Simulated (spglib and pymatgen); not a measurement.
Space group P6₃/mmc (No. 194); a = 5.959 Å, b = 5.959 Å, c = 14.599 Å, α = 90.00°, β = 90.00°, γ = 120.00°

```csv
atom,site,symmetry,x,y,z
Ba,2b,-6m2,0.0000,0.0000,0.2500
Ba,4f,3m.,0.6667,0.3333,0.0946
Dy,2a,-3m.,0.0000,0.0000,0.0000
Ru,4f,3m.,0.3333,0.6667,0.1644
O,6h,mm2,0.0193,0.5096,0.2500
O,12k,.m.,0.1761,0.3523,0.0882
```

What layers does a cut along (110) meet, and what is the surface unit cell?

Surface mesh 10.321 Å × 14.599 Å, angle 90.0°, area 150.67 Å². The stacking repeats (up to a lateral shift) every 2.979 Å. Layers (atoms within 0.1 Å grouped), per mesh:

```tsv
layer	height (Å)	atoms	gap to next (Å)
1	0.00	Ba6 O6 Ru4 Dy2	1.40
2	1.40	O6	0.17
3	1.57	O6	1.40
```

The structure is the DFT-relaxed one (GGA, GGA+U or r2SCAN) of Materials Project entry mp-541720. (spglib and pymatgen; tolerance 0.01 Å.)
